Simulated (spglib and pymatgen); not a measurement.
Space group Cmce (No. 64); a = 15.689 Å, b = 7.719 Å, c = 17.079 Å, α = β = γ = 90.00°

| atom | site | symmetry | x | y | z |
|---|---|---|---|---|---|
| Mn | 8e | .2. | 0.2500 | 0.1470 | 0.2500 |
| Tl | 8d | 2.. | 0.3506 | 0.0000 | 0.0000 |
| Tl | 8f | m.. | 0.0000 | 0.0880 | 0.3191 |
| As | 16g | 1 | 0.3832 | 0.4682 | 0.1072 |
| S | 16g | 1 | 0.2195 | 0.1709 | 0.1037 |
| S | 16g | 1 | 0.1375 | 0.3929 | 0.2647 |
| S | 8f | m.. | 0.0000 | 0.1553 | 0.1196 |

Q: List the spots of the zero-order Laue zone for the beam along [112].

A: one of each Friedel pair, out to 0.51 1/Å (kinematic intensities, thin crystal, no double diffraction; above 0.5 % of the strongest):

| hkl | g (1/Å) | d (Å) | I (%) |
|---|---|---|---|
| 3 1 -2 | 0.259 | 3.862 | 0.9 |
| 0 2 -1 | 0.266 | 3.764 | 14 |
| 4 0 -2 | 0.281 | 3.564 | 26 |
| 2 -2 0 | 0.289 | 3.463 | 6.5 |
| 2 2 -2 | 0.312 | 3.209 | 4.9 |
| 5 -1 -2 | 0.363 | 2.752 | 6.6 |
| 4 -2 -1 | 0.368 | 2.716 | 100 |
| 5 1 -3 | 0.386 | 2.589 | 13 |
| 1 -3 1 | 0.398 | 2.511 | 2.2 |
| 4 2 -3 | 0.404 | 2.477 | 1.0 |
| 1 3 -2 | 0.411 | 2.434 | 16 |
| 3 3 -3 | 0.467 | 2.139 | 10 |
| 6 -2 -2 | 0.477 | 2.098 | 0.6 |
| 7 -1 -3 | 0.497 | 2.013 | 1.9 |
| 5 -3 -1 | 0.506 | 1.976 | 13 |

Structure: Materials Project mp-557979, relaxed with DFT. (spglib and pymatgen; tolerance 0.01 Å.)
